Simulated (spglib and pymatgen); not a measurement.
**Ho(AlGe)₂: one structure**

A powder of Ho(AlGe)$_{2}$ is trigonal.

Simulated powder pattern, Cu Kα, λ = 1.54184 Å (kinematic, ideal powder, no thermal factors, no anomalous dispersion; the 18 strongest lines at most, above 1 %, up to 2θ = 90°):

```csv
2θ (°),I/Imax (%)
13.43,30
24.32,5.7
27.88,100
36.68,70
41.06,7.8
42.79,51
45.05,10
48.30,20
51.85,18
57.61,19
60.80,15
66.48,7.6
69.42,15
72.75,11
74.36,18
76.82,8.0
78.38,8.4
82.36,8.4
```

Problem. What lattice and cell parameters give these lines?

Solution. Centring P, a = 4.2262 Å, b = 4.2262 Å, c = 6.5948 Å, α = 90.00°, β = 90.00°, γ = 120.00°. Lines: 13.43° (0001), 24.32° (1 0 -1 0), 27.88° (0 1 -1 1)+(1 0 -1 1), 36.68° (0 1 -1 2)+(1 0 -1 2), 41.06° (0003), 42.79° (1 1 -2 0), 45.05° (1 1 -2 1), 48.30° (1 0 -1 3)+(0 1 -1 3), 51.85° (2 0 -2 1)+(0 2 -2 1), 57.61° (2 0 -2 2)+(0 2 -2 2), 60.80° (1 1 -2 3), 66.48° (0 2 -2 3)+(2 0 -2 3), 69.42° (1 2 -3 1)+(2 1 -3 1), 72.75° (1 1 -2 4), 74.36° (1 2 -3 2)+(2 1 -3 2), 76.82° (0 1 -1 5)+(1 0 -1 5), 78.38° (3 0 -3 0), 82.36° (2 1 -3 3)+(1 2 -3 3). The structure behind the pattern has space group P-3m1 (No. 164); the lines alone need not fix it.

The structure is the DFT-relaxed one (GGA, GGA+U or r2SCAN) of Materials Project entry mp-1207012. Worked out with spglib and pymatgen to 0.01 Å.
